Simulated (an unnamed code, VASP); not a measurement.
## TiTeSe: VASP beside the unnamed code

Aim: how closely do two programs agree when they are given the same cell, functional and k mesh? Of the first pair: The structure shown is the start of the unnamed-code relaxation below; VASP solves that cell, so the two are compared at the walk's first step.

Main program and level: unnamed code; plane waves, with VASP 6.6.1 beside it; revPBE.

## 1. Starting point

The cell holds 3 atoms: 1 Te, 1 Se and 1 Ti. Its edges and angles: a = 3.724 Å, b = 3.724 Å, c = 30.176 Å, α = 90.0°, β = 90.0°, γ = 120.0°. Vacuum lies along c. The height across the vacuum is the one that the program set for its solve, not the one typed.

## 2. The unnamed code: relaxation, revPBE

The unnamed code runs on its default PAW (the set named soft_2) files.

The two programs are compared at the cell with which this relaxation starts, whose forces are those of its first step.

Contents of input.yaml:

```yaml
crystal:
  lattice:
    - [3.7242140521, -2.9e-09, 0.0]
    - [-1.8621070235, 3.2252639797, 0.0]
    - [0.0, 0.0, 19.08473845]
  atoms:
    - { symbol: Te, position: [0.6666666667, 0.3333333333, 0.58352416] }
    - { symbol: Se, position: [0.3333333333, 0.6666666667, 0.41647584] }
    - { symbol: Ti, position: [0.0, 0.0, 0.48236687] }
  periodic: [true, true, false]
kpoints:
  mp_grid: { grid: [7, 7, 1] }
scf:
  occupations: { method: fermi_dirac, width: 0.05 }
hamiltonian:
  xc: revpbe
output:
  forces: true
  stress: true
relax:
  f_tol: 0.02
  max_steps: 50
  cell: {}
```

Run with:

```bash
dft run input.yaml --threads 1 --pin off --max-ram 4096MiB --backend cpu --events-out ev --progress --plain --runs-dir out
```

Numbers of over 12 decimals in the logs are rounded to 6 here.

The log of the run:

```text
Warning: crystal.periodic: the lattice vector that does not repeat stood 0.000° off the slab's normal, 19.085 Å along it as the deck builds it. The run solves the slab on a vector along the normal, 30.176 Å long, with every atom where it was (on the deck's vector they left 15.90 Å outside them, and the widest stretch free of ions among them is 1.93 Å). A fractional position that the run reports is one of the run's ce [...]
crystal.periodic: the lattice vector that does not repeat stood 0.000° off the slab's normal, 19.085 Å along it as the deck builds it. The run solves the slab on a vector along the normal, 30.176 Å long, with every atom where it was (on the deck's vector they left 15.90 Å outside them, and the widest stretch free of ions among them is 1.93 Å). A fractional position that the run reports is one of the run's cell, which [...]
Engine: dft, aarch64-unknown-linux-gnu
Pseudopotentials: kind: paw
Pseudopotential: Te, paw, valence charge 16, recommended cutoff 420 eV (normal), Te.paw
Pseudopotential: Se, paw, valence charge 16, recommended cutoff 420 eV (normal), Se.paw
Pseudopotential: Ti, paw, valence charge 12, recommended cutoff 420 eV (normal), Ti.paw
Functional definition: revPBE
  parameter kappa = 1.245
  parameter beta = 0.066725
  exchange = pbe_x(kappa = kappa, mu = beta*pi^2/3)
  correlation = pbe_c(beta = beta)
Crystal: 3 atoms, lattice volume = 362.463 Å³
Basis set: ecut = 420 eV, 7085 PW (Γ), exchange–correlation on 50×50×432 points (8 copies of the dense FFT grid, shifted against one another)
Bands: 27, of which v1, the nominal top of the filled ones, is band 22 counted from 1 (21 counted from 0)
Symmetry: 6 space group operations
Space group: P3m1 (ITA 156), of the structure as read, at distance tolerance 7.1e-5 Å
k-points: 8 of 49 (time reversal used)
Non-local potential: Te, projectors of the file, l = 0: 2, l = 1: 2, l = 2: 2, l = 3: 2
Non-local potential: Se, projectors of the file, l = 0: 2, l = 1: 2, l = 2: 3, l = 3: 1
Non-local potential: Ti, projectors of the file, l = 0: 3, l = 1: 2, l = 2: 3, l = 3: 1
PAW form: soft (Blöchl's): semilocal exchange-correlation on the pseudo side does not see the compensation charge
PAW frozen core: Te, regenerated for the run's functional, and the local potential with it (the file was generated under x = pbe(κ = 0.804, μ = 0.219515), c = pbe(β = 0.066725))
PAW frozen core: Se, regenerated for the run's functional, and the local potential with it (the file was generated under x = pbe(κ = 0.804, μ = 0.219515), c = pbe(β = 0.066725))
PAW frozen core: Ti, regenerated for the run's functional, and the local potential with it (the file was generated under x = pbe(κ = 0.804, μ = 0.219515), c = pbe(β = 0.066725))
PAW one-centre angular grid: Te, 590 points (default); XC on 64 Gauss nodes
[...]
SCF iter   2: F=—  HF=-14965.272555 eV  |F-HF|=—  |Δ(HF+E_count)|=   2.70e-3  Δρ=2.75e-3  dr2=5.26e-2  ethr=1.46e-4  ⟨swp⟩=3.9  Hψ=511  notcnv=0
SCF iter   3: F=—  HF=-14965.268897 eV  |F-HF|=—  |Δ(HF+E_count)|=   3.66e-3  Δρ=1.38e-3  dr2=2.47e-2  ethr=1.19e-4  ⟨swp⟩=2.8  Hψ=327  notcnv=0
SCF iter   4: F=—  HF=-14965.267009 eV  |F-HF|=—  |Δ(HF+E_count)|=   1.89e-3  Δρ=3.60e-4  dr2=8.02e-4  ethr=5.61e-5  ⟨swp⟩=2.9  Hψ=333  notcnv=0
SCF iter   5: F=—  HF=-14965.266878 eV  |F-HF|=—  |Δ(HF+E_count)|=   1.31e-4  Δρ=1.01e-4  dr2=6.66e-5  ethr=1.82e-6  ⟨swp⟩=3.9  Hψ=418  notcnv=0
SCF iter   6: F=—  HF=-14965.266982 eV  |F-HF|=—  |Δ(HF+E_count)|=   1.04e-4  Δρ=3.61e-5  dr2=4.32e-6  ethr=1.51e-7  ⟨swp⟩=2.9  Hψ=310  notcnv=0
SCF iter   7: F=—  HF=-14965.266993 eV  |F-HF|=—  |Δ(HF+E_count)|=   1.10e-5  Δρ=8.28e-6  dr2=3.63e-7  ethr=9.82e-9  ⟨swp⟩=3.0  Hψ=398  notcnv=0
SCF iter   8: F=-14965.266994 eV  HF=-14965.266994 eV  |F-HF|=6.29e-8  |Δ(HF+E_count)|=   7.76e-7  Δρ=2.29e-6  dr2=2.87e-8  ethr=6.82e-10  ⟨swp⟩=6.4  Hψ=854  notcnv=0
SCF 2 converged in 8 iterations: F = -14965.266994 eV  dr2 = 2.87e-8
relax step   2: F+E_penalty+E_count = -14965.26699367 eV  Δ(F+E_penalty+E_count) = -7.588e-2 eV  max|allowed force component| = 3.157e-1 eV/Å  Δτ_max = 0.0938 Å  P = +0.047 N/m  Ω = 359.555 Å³  energy of the carried Pulay correction = +6.496e-5 eV  fix = [c, alpha, beta]  reactions: c +0.000 N/m  (8 SCF iters, dr2 threshold 3.00e-7 eV, accepted)
[...]
relax step   3: F+E_penalty+E_count = -14965.27234766 eV  Δ(F+E_penalty+E_count) = -5.354e-3 eV  max|allowed force component| = 1.175e-1 eV/Å  Δτ_max = 0.0429 Å  P = -0.194 N/m  Ω = 356.956 Å³  energy of the carried Pulay correction = +1.235e-4 eV  fix = [c, alpha, beta]  reactions: c -0.000 N/m  (6 SCF iters, dr2 threshold 3.00e-7 eV, accepted)
[...]
relax step   4: F+E_penalty+E_count = -14965.27381907 eV  Δ(F+E_penalty+E_count) = -1.471e-3 eV  max|allowed force component| = 5.350e-3 eV/Å  Δτ_max = 0.0138 Å  P = +0.033 N/m  Ω = 357.137 Å³  energy of the carried Pulay correction = +1.194e-4 eV  fix = [c, alpha, beta]  reactions: c +0.000 N/m  (6 SCF iters, dr2 threshold 3.00e-7 eV, accepted)
[...]
relax step   5: F+E_penalty+E_count = -14965.27369582 eV  Δ(F+E_penalty+E_count) = +1.233e-4 eV  max|allowed force component| = 5.275e-3 eV/Å  Δτ_max = 0.0000 Å  P = +0.033 N/m  Ω = 357.137 Å³  fix = [c, alpha, beta]  reactions: c +0.000 N/m  stress off target by 3.34e-2 N/m on what of the cell is left free  SCF on the basis re-selected at this cell (its energy is not comparable with the rows above)  (7 SCF iters)
basis re-selected at this cell: Δ(F+E_penalty+E_count) = +1.233e-4 eV, ΔP = +0.001 N/m vs the last step (what re-selecting the basis moved, of the pressure what is left beyond the Pulay correction that the steps carried, after the strain that the cell walked since its last selection, with what the two solves' SCF thresholds leave and, on support functions, any second-order correction that the steps lacked; it is no m [...]
SCF converged after 7 iterations
Free energy (F): -14965.273696 eV
Harris-Foulkes:  -14965.273696 eV  (|F-HF|=1.31e-10)
Internal energy: -14965.263259 eV  (E = F + TS)
E sigma→0 (E₀):  -14965.268477 eV
Entropy (-TS):   -0.010437 eV (-3.479 meV/atom)
Fermi energy:    -4.891327 eV
--- Per-component energies (eV) ---
  E_band       = -1450.107292
  E_kinetic    = 569.270003
  E_local      = -91094.254502  (includes V_loc(G=0)·N_el)
  E_nonlocal   = -901.415198
  E_hartree    = 45314.241796
  E_xc         = -326.327342
  E_vxc        = -323.929446  (∫ρ·V_xc dr)
  E_paw        = -7633.616957  (= ΣΔE_a)
  E_vpaw       = -328.261195  (= ΣTr[D̂ρ^β])
  E_aug_tail   = -0.000659  (compensation charges beyond the density's cutoff)
  E_ewald      = 39107.102646
  E_core_change = -0.263045  (= ΣΔE_core)
  E_smearing   = -0.010437  (= −TS)
  E_closure    = 0.000000  (closes the sum)
  Σ components = -14965.273696   (vs F -14965.273696, Δ=0.00e0)
--- Forces (eV/Å), atoms counted from 1 ---
  atom   1  Te     0.00000000     0.00000000    -0.00037517
  atom   2  Se    -0.00000000    -0.00000000    -0.00489990
  atom   3  Ti    -0.00000000    -0.00000000     0.00527520
  max |Σ_I F_I| component: 1.37e-7 eV/Å
--- 2D stress c σ (N/m, compression-positive) ---
        0.033445       0.000000      -0.000000
        0.000000       0.033445       0.000000
       -0.000000       0.000000       0.000000
  P = ½ c Tr σ = 0.0334 N/m
--- Relaxed structure (4 steps of the walk, 4 accepted, 1 SCFs on fresh bases) ---
  F+E_penalty+E_count = -14965.27369582 eV   max|allowed force component| = 5.275e-3 eV/Å   (the final SCF, on the basis selected at the relaxed cell)
  cell:  # Å, volume = 357.1368 Å³
    - [3.696750, -2.900693367177076e-9, 0]
    - [-1.848375, 3.201479, 0]
    - [0, 0, 30.176147]
  atoms:
    - { symbol: Te, position: [0.666667, 0.333333, 0.368889] }
    - { symbol: Se, position: [0.333333, 0.666667, 0.260999] }
    - { symbol: Ti, position: [7.666844252171633e-19, 7.666844245225106e-19, 0.307627] }
```

Run time: 38 s. Hardware: 1 thread of Arm Neoverse V1, shared host; peak memory 0.51 GiB.

Reading the cycles: dr2 is the Hartree energy of the density residual (eV), the measure of convergence; HF is the Harris–Foulkes estimate of the energy, which meets the free energy F at convergence.

## 3. VASP: single point, revPBE, start cell, pair 1

The same cell, functional, mesh and smearing now go to VASP, with its own data sets.

Lines of VASP's logs that name or quote its potential files are left out.

Contents of INCAR:

```
SYSTEM = TiTeSe
PREC = Accurate
ENCUT = 400
EDIFF = 1E-06
NELM = 120
ISMEAR = -1
SIGMA = 0.05
LREAL = .FALSE.
ALGO = Normal
GGA = RE
NBANDS = 18
LASPH = .TRUE.
LORBIT = 11
LWAVE = .FALSE.
LCHARG = .FALSE.
ISIF = 2
LDIPOL = .TRUE.
IDIPOL = 3
DIPOL = 0.5 0.5 0.312
LVHAR = .TRUE.
GGA_COMPAT = .FALSE.
NELMDL = -8
```

Contents of POSCAR:

```
TiTeSe
1.0
    3.7242140000      0.0000000000      0.0000000000
   -1.8621070000      3.2252640000      0.0000000000
    0.0000000000      0.0000000000     30.1761470000
Te Se Ti
1 1 1
Direct
    0.6666666667      0.3333333333      0.3690466513
    0.3333333333      0.6666666667      0.2633978420
    0.0000000000      0.0000000000      0.3050702928
```

Contents of KPOINTS:

```
Automatic mesh
0
Gamma
7 7 1
0 0 0
```

PAW data sets: Te, Se and Ti_sv (PBE family, release 64).

Run with:

```bash
mpirun -np 1 vasp_std
```

The log of the run:

```text
[banner, memory and clock lines left out]
running    1 mpi-ranks, on    1 nodes
 distrk:  each k-point on    1 cores,    1 groups
 distr:  one band on    1 cores,    1 groups

 POSCAR found type information on POSCAR TeSeTi
 POSCAR found :  3 types and       3 ions
|                                                                             |
|               ----> ADVICE to this user running VASP <----                  |
|                                                                             |
|     You enforced a specific xc type in the INCAR file but a different       |
|     [... a line on the potential file left out ...]
|     I HOPE YOU KNOW WHAT YOU ARE DOING!                                     |
|                                                                             |

 LDA part: xc-table for (Slater+PW92), standard interpolation
 POSCAR, INCAR and KPOINTS ok, starting setup
 FFT: planning ... GRIDC
 FFT: planning ... GRID_SOFT
 FFT: planning ... GRID
 WAVECAR not read
 entering main loop
       N       E                     dE             d eps       ncg     rms          rms(c)
DAV:   1     0.144065090462E+03    0.14407E+03   -0.93274E+03   360   0.801E+02
DAV:   2     0.114346712382E+01   -0.14292E+03   -0.13874E+03   392   0.215E+02
DAV:   3    -0.180584524436E+02   -0.19202E+02   -0.19132E+02   540   0.719E+01
DAV:   4    -0.189913235040E+02   -0.93287E+00   -0.93032E+00   404   0.154E+01
DAV:   5    -0.190611376730E+02   -0.69814E-01   -0.69774E-01   456   0.353E+00
DAV:   6    -0.190625427743E+02   -0.14051E-02   -0.14050E-02   404   0.526E-01
DAV:   7    -0.190625636232E+02   -0.20849E-04   -0.20849E-04   464   0.678E-02
DAV:   8    -0.190625639219E+02   -0.29872E-06   -0.29883E-06   376   0.777E-03    0.121E+01
DAV:   9    -0.189841553841E+02    0.78409E-01   -0.49592E+01   360   0.423E+01    0.155E+01
DAV:  10    -0.169118440098E+02    0.20723E+01   -0.48929E+01   400   0.391E+01    0.657E+00
DAV:  11    -0.163885839670E+02    0.52326E+00   -0.20497E+00   334   0.916E+00    0.274E+00
DAV:  12    -0.163484535987E+02    0.40130E-01   -0.13514E+00   394   0.706E+00    0.201E+00
DAV:  13    -0.163120253249E+02    0.36428E-01   -0.44150E-01   364   0.456E+00    0.631E-01
DAV:  14    -0.163093807021E+02    0.26446E-02   -0.53249E-02   332   0.179E+00    0.363E-01
[...]
DAV:  23    -0.163067975781E+02   -0.37611E-04   -0.24262E-06   300   0.853E-03    0.440E-03
DAV:  24    -0.163068221716E+02   -0.24593E-04   -0.11702E-06   318   0.469E-03    0.297E-03
DAV:  25    -0.163068343932E+02   -0.12222E-04   -0.20016E-07   280   0.203E-03    0.161E-03
DAV:  26    -0.163068422708E+02   -0.78776E-05   -0.13740E-07   278   0.149E-03    0.166E-03
DAV:  27    -0.163068473383E+02   -0.50676E-05   -0.11951E-07   266   0.106E-03    0.121E-03
DAV:  28    -0.163068500318E+02   -0.26935E-05   -0.18461E-07   252   0.222E-03    0.898E-04
DAV:  29    -0.163068520825E+02   -0.20506E-05   -0.68495E-08   258   0.130E-03    0.655E-04
DAV:  30    -0.163068525958E+02   -0.51330E-06   -0.89701E-09   194   0.392E-04
   1 F= -.16306853E+02 E0= -.16301469E+02  d E =-.107668E-01
```

(Continued in part 2 of 2.)

[Lines on the potential files, build, host, timing and source positions are cut from VASP's logs without a mark.]

[Logs are printed without paths, hosts, clocks, repeated set-up lines and the standing remarks that a program may print on its own settings, such as how far it seeks lower states.]

[Hosts, paths, dates, database ids (printed as entryN), source tags and the programs' standing remarks are cut or masked in the printed files.]

[VASP runs that did not converge can be left out without a line of their own.]
